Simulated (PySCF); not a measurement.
Gas-phase reaction: Ga2H6 + 2 NH + 2 C4H10 (n-butane) = 2 Ga(CH3)2NH2 + 2 C2H6

Computed with PySCF and rigid-rotor harmonic-oscillator thermochemistry at 1 bar. † marks an energy on the PBE0/def2-TZVP geometry and frequencies; other levels use their own. 6-31G* has spherical d functions here. Open shells (unrestricted): NH (multiplicity 3); the rest are closed-shell singlets. B3LYP is the form with VWN-RPA correlation. Ga: all electrons, no relativistic terms. Ga2H6, Ga(CH3)2NH2: computed as isolated molecules; such fragments, hydroxides, amides, oligomers or adducts are transient or little studied in the gas.

HF/6-31G* gives ΔH°(298 K) = -509 kJ.

Question: What do B3LYP/def2-TZVP†, r2SCAN/def2-TZVP†, PBE0/def2-TZVP give?

Answer: B3LYP/def2-TZVP†: -892 kJ; r2SCAN/def2-TZVP†: -875 kJ; PBE0/def2-TZVP: -884 kJ. For scale, ΔH°(298 K) is -509 kJ at this level, -902 kJ at ωB97M-V/def2-TZVP†, and runs from -1036 to -509 kJ over the 17 levels computed († marks an energy on the PBE0/def2-TZVP geometry).
